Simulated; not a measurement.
DFT, PBE, plane waves, the program's default PAW files: RbPbF3, supercell, atoms displaced (from the phase in space group 161, mp-1540546) (F6Rb2Pb2), 10 atoms. Basis and mesh were picked for this test and aren't claimed converged.

```yaml
cell: 6.45, 6.45, 6.45 Å; 63.6, 63.6, 63.6°
distance_to_the_nearest_atom: 2.30 to 2.80 Å
task: single point
k mesh: 4×4×4
hamiltonian.xc: pbe
kind_of_files: paw
scf.occupations.method: fermi_dirac
scf.occupations.width: 0.05 eV
output.forces: true
binding of workers (--pin): off
k-point pools (--kpoint-pools): 1
memory maximum (--max-ram): 8GiB
accuracy: medium (default)
basis.precision: auto (default)
basis.xc_grid: 2 (default)
scf.eigensolver.kind: auto (default)
scf.mixing.algorithm: auto (default)
scf.mixing.preconditioner: auto (default)
scf.convergence.dr2_threshold: 2.04443e-07 (default)
scf.lower_state_search: light (default)
k-points after symmetry: 36
bands_at_the_start: 54
electrons: 88
plane waves at Γ: 4031
cutoff (eV): 420
FFT grid: 45×45×45
symmetry_operations: 1
```

One run each. The counts of a restarted run leave out the earlier run.

All on 4 threads. Base settings, kept where nothing else is said: earlier_run = none (default) (scf.initial_density.chi_scale, scf.initial_density.normalization, checkpoint.read, checkpoint.density_extrapolation, kpoints.initial_grid not set). The settings tried:
- checkpoint.read = first.ck, earlier_run = first_atom_moved_ang=0 orbitals_saved=true scf.convergence.dr2_threshold=0.001
- kpoints.initial_grid = auto
- checkpoint.read = first.ck, earlier_run = first_atom_moved_ang=0.03 orbitals_saved=false
- checkpoint.read = first.ck, earlier_run = first_atom_moved_ang=0 orbitals_saved=false kpoints.mp_grid.grid=2×2×2
- checkpoint.read = first.ck, earlier_run = first_atom_moved_ang=0 orbitals_saved=false scf.convergence.dr2_threshold=0.001
- checkpoint.read = first.ck, earlier_run = first_atom_moved_ang=0.1 orbitals_saved=false
- scf.initial_density.chi_scale = 0, scf.initial_density.normalization = cell
- checkpoint.read = first.ck, earlier_run = first_atom_moved_ang=0.1 orbitals_saved=false, checkpoint.density_extrapolation = none
- checkpoint.read = first.ck, earlier_run = first_atom_moved_ang=0.03 orbitals_saved=true, checkpoint.density_extrapolation = none
- checkpoint.read = first.ck, earlier_run = first_atom_moved_ang=0.1 orbitals_saved=false, checkpoint.density_extrapolation = follow_atoms
- checkpoint.read = first.ck, earlier_run = first_atom_moved_ang=0 orbitals_saved=false hamiltonian.xc=lda
- checkpoint.read = first.ck, earlier_run = first_atom_moved_ang=0.3 orbitals_saved=false
- scf.initial_density.chi_scale = 0.1
- the base settings

Problem. Which settings need the fewest SCF iterations (all cycles of the run, searches included), which the most, and do any fail to converge?

Solution. Fewest SCF iterations (all cycles of the run, searches included), with those close behind: checkpoint.read = first.ck, earlier_run = first_atom_moved_ang=0 orbitals_saved=false scf.convergence.dr2_threshold=0.001 (2); checkpoint.read = first.ck, earlier_run = first_atom_moved_ang=0 orbitals_saved=true scf.convergence.dr2_threshold=0.001 (2); checkpoint.read = first.ck, earlier_run = first_atom_moved_ang=0 orbitals_saved=false kpoints.mp_grid.grid=2×2×2 (4). Most among those that reach the base run's result: checkpoint.read = first.ck, earlier_run = first_atom_moved_ang=0.1 orbitals_saved=false, checkpoint.density_extrapolation = none (11); scf.initial_density.chi_scale = 0.1 (11); kpoints.initial_grid = auto (10); checkpoint.read = first.ck, earlier_run = first_atom_moved_ang=0.03 orbitals_saved=true, checkpoint.density_extrapolation = none (9); checkpoint.read = first.ck, earlier_run = first_atom_moved_ang=0.3 orbitals_saved=false (9); scf.initial_density.chi_scale = 0, scf.initial_density.normalization = cell (9); checkpoint.read = first.ck, earlier_run = first_atom_moved_ang=0 orbitals_saved=false hamiltonian.xc=lda (8); checkpoint.read = first.ck, earlier_run = first_atom_moved_ang=0.1 orbitals_saved=false, checkpoint.density_extrapolation = follow_atoms (8); checkpoint.read = first.ck, earlier_run = first_atom_moved_ang=0.1 orbitals_saved=false (8). All converged.

| setting | SCF iterations (all cycles of the run, searches included) | applications of H to a band | end |
|---|---|---|---|
| checkpoint.read = first.ck, earlier_run = first_atom_moved_ang=0 orbitals_saved=false scf.convergence.dr2_threshold=0.001 | 2 | 23596 | converged |
| checkpoint.read = first.ck, earlier_run = first_atom_moved_ang=0 orbitals_saved=true scf.convergence.dr2_threshold=0.001 | 2 | 13135 | converged |
| checkpoint.read = first.ck, earlier_run = first_atom_moved_ang=0 orbitals_saved=false kpoints.mp_grid.grid=2×2×2 | 4 | 29330 | converged |
| the base settings | 6 | 30789 | converged |
| checkpoint.read = first.ck, earlier_run = first_atom_moved_ang=0.03 orbitals_saved=false | 6 | 33946 | converged |
| checkpoint.read = first.ck, earlier_run = first_atom_moved_ang=0.1 orbitals_saved=false | 8 | 38495 | converged |
| checkpoint.read = first.ck, earlier_run = first_atom_moved_ang=0.1 orbitals_saved=false, checkpoint.density_extrapolation = follow_atoms | 8 | 38495 | converged |
| checkpoint.read = first.ck, earlier_run = first_atom_moved_ang=0 orbitals_saved=false hamiltonian.xc=lda | 8 | 39102 | converged |
| scf.initial_density.chi_scale = 0, scf.initial_density.normalization = cell | 9 | 38749 | converged |
| checkpoint.read = first.ck, earlier_run = first_atom_moved_ang=0.3 orbitals_saved=false | 9 | 45369 | converged |
| checkpoint.read = first.ck, earlier_run = first_atom_moved_ang=0.03 orbitals_saved=true, checkpoint.density_extrapolation = none | 9 | 41274 | converged |
| kpoints.initial_grid = auto | 10 | 33603 | converged |
| scf.initial_density.chi_scale = 0.1 | 11 | 53648 | converged |
| checkpoint.read = first.ck, earlier_run = first_atom_moved_ang=0.1 orbitals_saved=false, checkpoint.density_extrapolation = none | 11 | 46916 | converged |

Keys are those of the program.
